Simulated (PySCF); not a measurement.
C₂H₃AuN, SMILES [C-](->[Au+])#[N+]C, charge +1, multiplicity 1.

The structure is a stationary point at r2SCAN-D4/def2-SVP. The multiplicity is an assumed one; other spin states were not compared. The isomer is the one that the SMILES or the coordinates give; other isomers of the formula were not compared. The def2 effective core potentials stand for the cores of Au; spin–orbit coupling is left out.

Two levels are set side by side: PBE/def2-TZVPD (PySCF) and ωB97X/def2-TZVPD (PySCF). Same geometry, gas phase. Differences are taken from unrounded values.

| quantity | ωB97X | PBE | PBE minus ωB97X |
|---|---|---|---|
| orbital gap (eV) | 10.51 | 3.48 | -7.03 |
| highest occupied level (eV) | -16.29 | -12.67 | 3.61 |
| lowest empty level (eV) | -5.77 | -9.19 | -3.42 |
| mean polarisability (bohr³) | 50.0 | 54.2 | 4.2 |

PBE's occupied levels lie high since its potential decays too fast outside the molecule; exact exchange lowers them and widens the gap. Loosely held outer electrons make PBE densities more polarisable. Differences between two approximate levels are no errors against the true value.

Rough cost on one machine, each run with all the roots and properties that it gave: ωB97X against PBE within a factor of 2.
